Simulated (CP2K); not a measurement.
**How far to go with the k-point mesh: CaO (I4mm, 2 atoms in the cell)**

```xyz
2
Lattice="3.4114 0.0000 0.0000 1.7057 2.9543 0.0000 1.7057 0.9848 2.7854" Properties=species:S:1:pos:R:3 pbc="T T T"
Ca     0.0354     0.0204    -0.0289
O      3.4114     1.9696     1.3927
```

Level of theory: PBE, GPW, DZVP-MOLOPT-SR-GTH basis, GTH-PBE potentials (GTH_POTENTIALS) (CP2K).

Base settings: CUTOFF = 500 Ry; REL_CUTOFF = 50 Ry; SMEAR/METHOD = FERMI_DIRAC; ELECTRONIC_TEMPERATURE = 232.09 K; KPOINTS/SCHEME = MONKHORST-PACK 4 4 4; GAMMA_CENTERED = T; XC_FUNCTIONAL = PBE; Ca/BASIS_SET = DZVP-MOLOPT-SR-GTH-q10; Ca/POTENTIAL = GTH-PBE-q10; O/BASIS_SET = DZVP-MOLOPT-SR-GTH-q6.

Moved along: GAMMA_CENTERED.

The second cell is the first with its lattice scaled by 0.98.

Only quantities that move along the ladder and can be compared are tabulated.

The starting cell has typed, rounded lattice constants, without a prior relaxation at this level. Its lattice was rescaled by up to half a per cent. One atom was moved a little off its site on purpose. Values carry the incompleteness of an atom-centred basis.

```tsv
KPOINTS/SCHEME	free energy less the last step's (meV/atom)	energy of the compressed cell less the first (meV/atom)	pressure (GPa)	largest difference of a force vector from the last step's (eV/Å)	gap on the mesh (eV)
MONKHORST-PACK 2 2 2	180.85	41.74	4.26	0.229	3.246
MONKHORST-PACK 3 3 3	17.50	30.44	2.30	0.027	4.055
MONKHORST-PACK 4 4 4	2.16	29.19	2.08	0.005	3.551
MONKHORST-PACK 5 5 5	0.37	29.04	2.06	0.001	3.757
MONKHORST-PACK 6 6 6	0.07	29.00	2.05	0.000	3.559
MONKHORST-PACK 7 7 7	0.01	28.99	2.05	0.000	3.662
MONKHORST-PACK 8 8 8	0.00	28.99	2.05	0.000	3.560
MONKHORST-PACK 9 9 9	0.00	28.99	2.05	0.000	3.622
MONKHORST-PACK 10 10 10	0.00	28.99	2.05	0.000	3.560
MONKHORST-PACK 11 11 11	0.00	28.99	2.05	0.000	3.601
MONKHORST-PACK 12 12 12	0.00	28.99	2.05	0.000	3.560
MONKHORST-PACK 14 14 14	0.00	28.99	2.05	0.000	3.560
MONKHORST-PACK 15 15 15	0.00	28.99	2.05	0.000	3.582
```

Coarsest KPOINTS/SCHEME that holds the free energy within 0.5 meV/atom of the last step, with all finer ones: MONKHORST-PACK 5 5 5; the step before is off by 2.2 meV/atom.

Coarsest KPOINTS/SCHEME that holds the forces within 0.02 eV/Å of the last step, with all finer ones: MONKHORST-PACK 4 4 4; the step before is off by 0.027 eV/Å.

The energy difference between the two cells stays within 1 meV/atom of the last step's from MONKHORST-PACK 4 4 4 on, the total only from MONKHORST-PACK 5 5 5 on: much of the error is common to both cells and cancels.

The gap on the mesh jumps up and down from mesh to mesh; it is no smooth measure of convergence.
